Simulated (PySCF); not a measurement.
Gas-phase reaction: InH3 + 2 HCl ⇌ InHCl2 + 4 H

Computed with PySCF and rigid-rotor harmonic-oscillator thermochemistry at 1 bar. † marks an energy on the PBE0/def2-TZVP geometry and frequencies; other levels use their own. MP2 and CCSD(T) freeze the core. Open shells (unrestricted): H (multiplicity 2); the rest are closed-shell singlets. B3LYP is the form with VWN-RPA correlation. In: scalar-relativistic def2 core potential, no spin-orbit coupling. InH3, InHCl2: computed as isolated molecules; such fragments, hydroxides, amides, oligomers or adducts are transient or little studied in the gas. MP2 isn't extrapolated to the basis-set limit; its ΔH°(298 K) is 562.7 kJ in def2-SVP and 599.3 kJ in def2-TZVPP. CCSD(T) isn't extrapolated to the basis-set limit; its ΔH°(298 K) is 622.1 kJ in def2-SVP and 658.6 kJ in def2-TZVPP. The harmonic model lacks anharmonicity and excited electronic states, which grow with temperature; levels with a mode under 35 cm⁻¹ are left out. Soft modes under 120 cm⁻¹ make the harmonic entropy rough for InHCl2.

ΔH° and ΔS° at 298 K: B3LYP/def2-TZVP† 666 kJ, 170 J/K; CCSD(T)/def2-SVP† 622 kJ, 170 J/K; MP2/def2-TZVPP† 599 kJ, 170 J/K; PBE/def2-SVP 607 kJ, 170 J/K; PBE0/def2-TZVP 620 kJ, 170 J/K; LDA/def2-TZVP† 707 kJ, 170 J/K.

With the heat capacities included, give log10 K (1 bar) at 500, 800, 1000, 1600, 1800 K from B3LYP/def2-TZVP†, CCSD(T)/def2-SVP†, MP2/def2-TZVPP†, PBE/def2-SVP, PBE0/def2-TZVP, LDA/def2-TZVP†.


```json
[
 {"T (K)": "500", "B3LYP/def2-TZVP†": "-60.4", "CCSD(T)/def2-SVP†": "-55.9", "MP2/def2-TZVPP†": "-53.5", "PBE/def2-SVP": "-54.2", "PBE0/def2-TZVP": "-55.6", "LDA/def2-TZVP†": "-64.7"},
 {"T (K)": "800", "B3LYP/def2-TZVP†": "-33.8", "CCSD(T)/def2-SVP†": "-31.0", "MP2/def2-TZVPP†": "-29.5", "PBE/def2-SVP": "-29.9", "PBE0/def2-TZVP": "-30.8", "LDA/def2-TZVP†": "-36.5"},
 {"T (K)": "1000", "B3LYP/def2-TZVP†": "-24.8", "CCSD(T)/def2-SVP†": "-22.5", "MP2/def2-TZVPP†": "-21.4", "PBE/def2-SVP": "-21.7", "PBE0/def2-TZVP": "-22.4", "LDA/def2-TZVP†": "-27.0"},
 {"T (K)": "1600", "B3LYP/def2-TZVP†": "-11.2", "CCSD(T)/def2-SVP†": "-9.7", "MP2/def2-TZVPP†": "-9.0", "PBE/def2-SVP": "-9.2", "PBE0/def2-TZVP": "-9.7", "LDA/def2-TZVP†": "-12.5"},
 {"T (K)": "1800", "B3LYP/def2-TZVP†": "-8.6", "CCSD(T)/def2-SVP†": "-7.3", "MP2/def2-TZVPP†": "-6.7", "PBE/def2-SVP": "-6.9", "PBE0/def2-TZVP": "-7.3", "LDA/def2-TZVP†": "-9.8"}
]
```
